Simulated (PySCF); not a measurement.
Gas-phase reaction: 2 CHF + 2 F = CH2FCF3

Method: PySCF energies plus ideal-gas RRHO corrections (1 bar). † marks an energy on the PBE0/def2-TZVP geometry and frequencies; other levels use their own. MP2 and CCSD(T) freeze the core. 6-31G* has spherical d functions here. Open shells (unrestricted): F (multiplicity 2, electronic degeneracy 6); the rest are closed-shell singlets. Spin-orbit splitting is ignored; it lowers the true energy and changes the entropy of F. CHF: computed as isolated molecules; such fragments, hydroxides, amides, oligomers or adducts are transient or little studied in the gas. MP2 isn't extrapolated to the basis-set limit; its ΔH°(298 K) is -1418.7 kJ in def2-SVP and -1430.8 kJ in def2-TZVPP. CCSD(T) isn't extrapolated to the basis-set limit; its ΔH°(298 K) is -1325.6 kJ in def2-SVP and -1333.0 kJ in def2-TZVPP. The harmonic model lacks anharmonicity and excited electronic states, which grow with temperature; levels with a mode under 35 cm⁻¹ are left out. Internal rotation in CH2FCF3 is treated as a harmonic vibration of one conformer, which makes the entropy rough.

| level | ΔE electronic, kJ | ΔH°(298 K), kJ | ΔS°(298 K), J/K | ΔG°(2000 K), kJ |
|---|---|---|---|---|
| CCSD(T)/def2-SVP† | -1364 | -1326 | -451 | -421 |
| CCSD(T)/def2-TZVPP† | -1372 | -1333 | -451 | -428 |
| HF/6-31G* | -1106 | -1063 | -455 | -144 |
| M06-2X/def2-TZVP† | -1421 | -1382 | -451 | -477 |
| MP2/def2-TZVPP† | -1470 | -1431 | -451 | -526 |
| PBE/def2-TZVP† | -1457 | -1418 | -451 | -513 |
| r2SCAN/def2-TZVP† | -1449 | -1410 | -451 | -505 |
ΔH° is lowest at MP2/def2-TZVPP† and highest at HF/6-31G*. No reference value is set beside these.
